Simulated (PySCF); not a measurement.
PySCF input for Al2(mu-Cl)2(H)4 (Al₂Cl₂H₄), SMILES [AlH2][Cl].[AlH2][Cl] (of the two monomers; the molecule is their bridged dimer), neutral, multiplicity 1, HF/def2-TZVP. Coordinates come from a PBE0-D3(BJ)/def2-SVP optimisation. The isomer is the one that the SMILES or the coordinates give; other isomers of the formula were not compared.

```python
import numpy as np
from pyscf import gto, scf, dft, lo
from pyscf.data import radii
from pyscf.prop.polarizability import rks as pol

mol = gto.M(
    atom='''
    Al    0.00000000   -0.00000003    1.64274084
    Al   -0.00000000    0.00000003   -1.64274084
    Cl   -0.00000000    1.63663819    0.00000003
    H     1.41694834   -0.00000004    2.33326752
    H    -1.41694834   -0.00000004    2.33326752
    Cl    0.00000000   -1.63663819   -0.00000003
    H     1.41694834    0.00000004   -2.33326752
    H    -1.41694834    0.00000004   -2.33326752
    ''',
    basis='def2-TZVP',
    charge=0,
    spin=0,
    symmetry=True,
    max_memory=1600,
    verbose=4,
)
mf = scf.RHF(mol).density_fit(auxbasis='def2-universal-jkfit')
mf.conv_tol = 1e-10
mf.max_cycle = 100
mf.kernel()
mf.analyze()

# [left out here: the lines that compute and print the populations, bond orders and multipoles]
```

Program output:

```
[...]
MO #85 (B2g #8), energy= 0.996004707360632 occ= 0
MO #86 (Ag #20), energy= 1.01525120144973 occ= 0
MO #87 (Ag #21), energy= 1.02502511895663 occ= 0
MO #88 (B3u #12), energy= 1.0372252340457 occ= 0
MO #89 (B2u #14), energy= 1.03870935099414 occ= 0
MO #90 (B3g #10), energy= 1.11880971206784 occ= 0
MO #91 (Au #4), energy= 1.12636385596451 occ= 0
MO #92 (B2g #9), energy= 1.12773530077493 occ= 0
MO #93 (B1u #17), energy= 1.13564089200249 occ= 0
MO #94 (B1g #7), energy= 1.17756754332714 occ= 0
MO #95 (B1u #18), energy= 1.18827201356106 occ= 0
MO #96 (Ag #22), energy= 1.18945801183786 occ= 0
MO #97 (B2u #15), energy= 1.20924439738953 occ= 0
MO #98 (B3u #13), energy= 1.2156823011931 occ= 0
MO #99 (B3g #11), energy= 1.24021753571191 occ= 0
MO #100 (Ag #23), energy= 1.24789227450625 occ= 0
MO #101 (B2g #10), energy= 1.2849993796461 occ= 0
MO #102 (B2u #16), energy= 1.3084658975082 occ= 0
MO #103 (Ag #24), energy= 1.33540041121535 occ= 0
MO #104 (B1u #19), energy= 1.36320828897377 occ= 0
MO #105 (B1u #20), energy= 1.97299355432065 occ= 0
MO #106 (Ag #25), energy= 2.0254133388638 occ= 0
MO #107 (Au #5), energy= 2.04165943992578 occ= 0
MO #108 (B1g #8), energy= 2.07153084995785 occ= 0
MO #109 (B3g #12), energy= 2.09063756676629 occ= 0
MO #110 (Ag #26), energy= 2.15255597465136 occ= 0
MO #111 (B2u #17), energy= 2.16239188445819 occ= 0
MO #112 (B3u #14), energy= 2.16520294417091 occ= 0
MO #113 (B2g #11), energy= 2.16952257265323 occ= 0
MO #114 (B1g #9), energy= 2.17038313203872 occ= 0
MO #115 (B2u #18), energy= 2.17441380493342 occ= 0
MO #116 (B3u #15), energy= 2.20676412759792 occ= 0
MO #117 (B2g #12), energy= 2.21585965237616 occ= 0
MO #118 (Au #6), energy= 2.21834413843844 occ= 0
MO #119 (Ag #27), energy= 2.25176593753893 occ= 0
MO #120 (B2u #19), energy= 2.29990479634049 occ= 0
MO #121 (Ag #28), energy= 2.30585136621493 occ= 0
MO #122 (B1u #21), energy= 2.30589918887986 occ= 0
MO #123 (B2u #20), energy= 2.31792731562281 occ= 0
MO #124 (B3g #13), energy= 2.3183808251658 occ= 0
MO #125 (B3u #16), energy= 2.33729672301721 occ= 0
MO #126 (B1g #10), energy= 2.37321930767282 occ= 0
MO #127 (B3u #17), energy= 2.40771640322712 occ= 0
MO #128 (B2g #13), energy= 2.40940551052324 occ= 0
MO #129 (B1u #22), energy= 2.42060927581867 occ= 0
MO #130 (B3g #14), energy= 2.42655544660054 occ= 0
MO #131 (B1u #23), energy= 2.43800181639213 occ= 0
MO #132 (B2g #14), energy= 2.44540248236867 occ= 0
MO #133 (B2u #21), energy= 2.44888710363984 occ= 0
MO #134 (Ag #29), energy= 2.47142118661962 occ= 0
MO #135 (B3u #18), energy= 2.51974344649181 occ= 0
MO #136 (B1g #11), energy= 2.52453458300878 occ= 0
MO #137 (Ag #30), energy= 2.5265430563459 occ= 0
MO #138 (B3g #15), energy= 2.55085647185304 occ= 0
MO #139 (B2u #22), energy= 2.55777455385202 occ= 0
MO #140 (B1g #12), energy= 2.57441539162924 occ= 0
MO #141 (Au #7), energy= 2.58671073614757 occ= 0
MO #142 (B1u #24), energy= 2.58842688251706 occ= 0
MO #143 (B3u #19), energy= 2.59113102447661 occ= 0
MO #144 (B3g #16), energy= 2.61848875318595 occ= 0
MO #145 (B1u #25), energy= 2.66737483712319 occ= 0
MO #146 (B2g #15), energy= 2.74461354794774 occ= 0
MO #147 (B3u #20), energy= 2.78446461662812 occ= 0
MO #148 (Ag #31), energy= 2.81703157815446 occ= 0
MO #149 (Ag #32), energy= 2.87864058291533 occ= 0
MO #150 (B1u #26), energy= 2.88206403161445 occ= 0
MO #151 (B2u #23), energy= 3.02769642277251 occ= 0
MO #152 (B1u #27), energy= 3.08850042414031 occ= 0
MO #153 (B3g #17), energy= 3.10353280628539 occ= 0
MO #154 (B3u #21), energy= 3.13595258830384 occ= 0
MO #155 (Ag #33), energy= 3.13879496052403 occ= 0
MO #156 (B2g #16), energy= 3.1520239424196 occ= 0
MO #157 (Ag #34), energy= 7.92603460728783 occ= 0
MO #158 (B1u #28), energy= 7.99229778908016 occ= 0
MO #159 (B2g #17), energy= 9.94475715117983 occ= 0
MO #160 (B3u #22), energy= 9.96472197550805 occ= 0
MO #161 (Ag #35), energy= 10.0168390789411 occ= 0
MO #162 (B2u #24), energy= 10.0389938785784 occ= 0
MO #163 (B3g #18), energy= 10.0841621656765 occ= 0
MO #164 (B1u #29), energy= 10.1853100494254 occ= 0
MO #165 (B1g #13), energy= 11.4683695228768 occ= 0
MO #166 (B3u #23), energy= 11.5322576629672 occ= 0
MO #167 (B2u #25), energy= 11.6330488736837 occ= 0
MO #168 (B3g #19), energy= 11.6491461711393 occ= 0
MO #169 (B1u #30), energy= 11.6768100922625 occ= 0
MO #170 (Ag #36), energy= 11.7257569424006 occ= 0
MO #171 (B2u #26), energy= 25.7768125994227 occ= 0
MO #172 (Ag #37), energy= 25.8873563705435 occ= 0
 ** Mulliken pop on meta-lowdin orthogonal AOs  **
 ** Mulliken pop  **
pop of  0 Al 1s           1.99999
pop of  0 Al 2s           1.99964
pop of  0 Al 3s           0.86213
pop of  0 Al 4s           0.00372
pop of  0 Al 5s           0.00016
pop of  0 Al 2px          1.99998
pop of  0 Al 2py          1.99998
pop of  0 Al 2pz          1.99998
pop of  0 Al 3px          0.78906
pop of  0 Al 3py          0.24049
pop of  0 Al 3pz          0.38752
pop of  0 Al 4px          0.01059
pop of  0 Al 4py          0.00521
pop of  0 Al 4pz          0.00630
pop of  0 Al 5px          0.00164
pop of  0 Al 5py          0.00097
pop of  0 Al 5pz          0.00095
pop of  0 Al 6px          0.00018
pop of  0 Al 6py          0.00004
pop of  0 Al 6pz          0.00008
pop of  0 Al 3dxy         0.00165
pop of  0 Al 3dyz         0.00815
pop of  0 Al 3dz^2        0.00545
pop of  0 Al 3dxz         0.01035
pop of  0 Al 3dx2-y2      0.00838
pop of  0 Al 4dxy         0.00007
pop of  0 Al 4dyz         0.00158
pop of  0 Al 4dz^2        0.00031
pop of  0 Al 4dxz         0.00142
pop of  0 Al 4dx2-y2      0.00173
pop of  0 Al 4f-3         0.00009
pop of  0 Al 4f-2         0.00046
pop of  0 Al 4f-1         0.00043
pop of  0 Al 4f+0         0.00091
pop of  0 Al 4f+1         0.00049
pop of  0 Al 4f+2         0.00184
pop of  0 Al 4f+3         0.00014
pop of  1 Al 1s           1.99999
pop of  1 Al 2s           1.99964
pop of  1 Al 3s           0.86213
pop of  1 Al 4s           0.00372
pop of  1 Al 5s           0.00016
pop of  1 Al 2px          1.99998
pop of  1 Al 2py          1.99998
pop of  1 Al 2pz          1.99998
pop of  1 Al 3px          0.78906
pop of  1 Al 3py          0.24049
pop of  1 Al 3pz          0.38752
pop of  1 Al 4px          0.01059
pop of  1 Al 4py          0.00521
pop of  1 Al 4pz          0.00630
pop of  1 Al 5px          0.00164
pop of  1 Al 5py          0.00097
pop of  1 Al 5pz          0.00095
pop of  1 Al 6px          0.00018
pop of  1 Al 6py          0.00004
pop of  1 Al 6pz          0.00008
pop of  1 Al 3dxy         0.00165
pop of  1 Al 3dyz         0.00815
pop of  1 Al 3dz^2        0.00545
pop of  1 Al 3dxz         0.01035
pop of  1 Al 3dx2-y2      0.00838
pop of  1 Al 4dxy         0.00007
pop of  1 Al 4dyz         0.00158
pop of  1 Al 4dz^2        0.00031
pop of  1 Al 4dxz         0.00142
pop of  1 Al 4dx2-y2      0.00173
pop of  1 Al 4f-3         0.00009
pop of  1 Al 4f-2         0.00046
pop of  1 Al 4f-1         0.00043
pop of  1 Al 4f+0         0.00091
pop of  1 Al 4f+1         0.00049
pop of  1 Al 4f+2         0.00184
pop of  1 Al 4f+3         0.00014
pop of  2 Cl 1s           2.00000
pop of  2 Cl 2s           1.99995
pop of  2 Cl 3s           1.79557
pop of  2 Cl 4s           0.00097
pop of  2 Cl 5s           0.00011
pop of  2 Cl 2px          2.00000
pop of  2 Cl 2py          1.99999
pop of  2 Cl 2pz          1.99999
pop of  2 Cl 3px          1.94811
pop of  2 Cl 3py          1.80825
pop of  2 Cl 3pz          1.71224
pop of  2 Cl 4px          0.00170
pop of  2 Cl 4py          0.00015
pop of  2 Cl 4pz          0.00143
pop of  2 Cl 5px          0.00026
pop of  2 Cl 5py          0.00085
pop of  2 Cl 5pz          0.00079
pop of  2 Cl 6px          0.00012
pop of  2 Cl 6py          0.00009
pop of  2 Cl 6pz          0.00025
pop of  2 Cl 3dxy         0.00238
pop of  2 Cl 3dyz         0.00888
pop of  2 Cl 3dz^2        0.00038
pop of  2 Cl 3dxz         0.00003
pop of  2 Cl 3dx2-y2      0.00530
pop of  2 Cl 4dxy         0.00031
pop of  2 Cl 4dyz         0.00048
pop of  2 Cl 4dz^2        0.00005
pop of  2 Cl 4dxz         0.00011
pop of  2 Cl 4dx2-y2      0.00055
pop of  2 Cl 4f-3         0.00018
pop of  2 Cl 4f-2         0.00000
pop of  2 Cl 4f-1         0.00019
pop of  2 Cl 4f+0         0.00005
pop of  2 Cl 4f+1         0.00006
pop of  2 Cl 4f+2         0.00020
pop of  2 Cl 4f+3         0.00011
pop of  3 H 1s            1.17206
pop of  3 H 2s            0.00096
pop of  3 H 3s            0.00147
pop of  3 H 2px           0.00354
pop of  3 H 2py           0.00003
pop of  3 H 2pz           0.00086
pop of  4 H 1s            1.17206
pop of  4 H 2s            0.00096
pop of  4 H 3s            0.00147
pop of  4 H 2px           0.00354
pop of  4 H 2py           0.00003
pop of  4 H 2pz           0.00086
pop of  5 Cl 1s           2.00000
pop of  5 Cl 2s           1.99995
pop of  5 Cl 3s           1.79557
pop of  5 Cl 4s           0.00097
pop of  5 Cl 5s           0.00011
pop of  5 Cl 2px          2.00000
pop of  5 Cl 2py          1.99999
pop of  5 Cl 2pz          1.99999
pop of  5 Cl 3px          1.94811
pop of  5 Cl 3py          1.80825
pop of  5 Cl 3pz          1.71224
pop of  5 Cl 4px          0.00170
pop of  5 Cl 4py          0.00015
pop of  5 Cl 4pz          0.00143
pop of  5 Cl 5px          0.00026
pop of  5 Cl 5py          0.00085
pop of  5 Cl 5pz          0.00079
pop of  5 Cl 6px          0.00012
pop of  5 Cl 6py          0.00009
pop of  5 Cl 6pz          0.00025
pop of  5 Cl 3dxy         0.00238
pop of  5 Cl 3dyz         0.00888
pop of  5 Cl 3dz^2        0.00038
pop of  5 Cl 3dxz         0.00003
pop of  5 Cl 3dx2-y2      0.00530
pop of  5 Cl 4dxy         0.00031
pop of  5 Cl 4dyz         0.00048
pop of  5 Cl 4dz^2        0.00005
pop of  5 Cl 4dxz         0.00011
pop of  5 Cl 4dx2-y2      0.00055
pop of  5 Cl 4f-3         0.00018
pop of  5 Cl 4f-2         0.00000
pop of  5 Cl 4f-1         0.00019
pop of  5 Cl 4f+0         0.00005
pop of  5 Cl 4f+1         0.00006
pop of  5 Cl 4f+2         0.00020
pop of  5 Cl 4f+3         0.00011
pop of  6 H 1s            1.17206
pop of  6 H 2s            0.00096
pop of  6 H 3s            0.00147
pop of  6 H 2px           0.00354
pop of  6 H 2py           0.00003
pop of  6 H 2pz           0.00086
pop of  7 H 1s            1.17206
pop of  7 H 2s            0.00096
pop of  7 H 3s            0.00147
pop of  7 H 2px           0.00354
pop of  7 H 2py           0.00003
pop of  7 H 2pz           0.00086
 [note: PySCF takes these on meta-Lowdin orbitals]
 ** Mulliken atomic charges  **
charge of    0Al =      0.64797
charge of    1Al =      0.64797
charge of    2Cl =     -0.29011
charge of    3H =     -0.17893
charge of    4H =     -0.17893
charge of    5Cl =     -0.29011
charge of    6H =     -0.17893
charge of    7H =     -0.17893
Dipole moment(X, Y, Z, Debye): -0.00000, -0.00000,  0.00000
Mulliken charges [ 0.5913  0.5913 -0.3138 -0.1387 -0.1387 -0.3138 -0.1387 -0.1387] spin [0. 0. 0. 0. 0. 0. 0. 0.]
lowdin charges [-0.229  -0.229   0.4915 -0.1313 -0.1313  0.4915 -0.1313 -0.1313] spin [0. 0. 0. 0. 0. 0. 0. 0.]
meta_lowdin charges [ 0.648   0.648  -0.2901 -0.1789 -0.1789 -0.2901 -0.1789 -0.1789] spin [0. 0. 0. 0. 0. 0. 0. 0.]
IAO charges [ 0.8107  0.8107 -0.3128 -0.249  -0.249  -0.3128 -0.249  -0.249 ] spin [0. 0. 0. 0. 0. 0. 0. 0.]
bond order Al1-Al2: Mayer 0.020, Wiberg (Lowdin) 0.260
bond order Al1-Cl3: Mayer 0.572, Wiberg (Lowdin) 1.159
bond order Al2-Cl3: Mayer 0.572, Wiberg (Lowdin) 1.159
bond order Al1-H4: Mayer 0.968, Wiberg (Lowdin) 0.961
bond order Al1-H5: Mayer 0.968, Wiberg (Lowdin) 0.961
bond order Al1-Cl6: Mayer 0.572, Wiberg (Lowdin) 1.159
bond order Al2-Cl6: Mayer 0.572, Wiberg (Lowdin) 1.159
bond order Al2-H7: Mayer 0.968, Wiberg (Lowdin) 0.961
bond order Al2-H8: Mayer 0.968, Wiberg (Lowdin) 0.961
dipole / D [0. 0. 0.] traceless quadrupole (Buckingham) / D A [[-6.1918  0.      0.    ]
 [ 0.      5.7473 -0.    ]
 [ 0.     -0.      0.4445]]
ESP charges [ 0.7292  0.7292 -0.2141 -0.2576 -0.2576 -0.2141 -0.2576 -0.2576]
Isotropic polarizability 70.7422609049
Polarizability anisotropy 13.9394467322
```

The run converged.

Cost: around 17 core-seconds (rough).
